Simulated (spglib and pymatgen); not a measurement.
Ba3N: hexagonal, a = 7.7956 Å, b = 7.7956 Å, c = 7.1110 Å, α = 90.00°, β = 90.00°, γ = 120.00°.

Q: Give the spacings of the planes (320) and (232) and the angle between them.

A: d(320) = 1.549 Å, d(232) = 1.420 Å, angle between normals 26.8°; both lie in the zone [4 -6 5].

Q: Compute d for (-1 -1 3) and (3 1 -2) and their interplanar angle.

A: d(-1 -1 3) = 2.025 Å, d(3 1 -2) = 1.657 Å, angle between normals 147.1°; both lie in the zone [-1 7 2].

Q: Compute d for (223) and (3 -1 -1) and their interplanar angle.

A: d(223) = 1.505 Å, d(3 -1 -1) = 2.402 Å, angle between normals 74.8°; both lie in the zone [1 11 -8].

Structure: Materials Project mp-10736, relaxed with DFT. (spglib and pymatgen; tolerance 0.01 Å.)
